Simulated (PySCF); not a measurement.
Gas-phase reaction: 2 C₃H₄ (allene) → 2 C₂H₂ (acetylene) + C₂H₄

Computed with PySCF and rigid-rotor harmonic-oscillator thermochemistry at 1 bar. The comparison is the NASA 1993 polynomial table, which mixes measured and estimated data. † marks an energy on the PBE0/def2-TZVP geometry and frequencies; other levels use their own. 6-31G* has spherical d functions here. All species are closed-shell singlets.

PBE0/def2-SVP† gives ΔH°(298 K) = 206.2 kJ.

**Question.** What does HF/6-31G* give, and where does the table lie?

**Answer.** HF/6-31G*: 136.6 kJ. Table: 127.1 kJ.
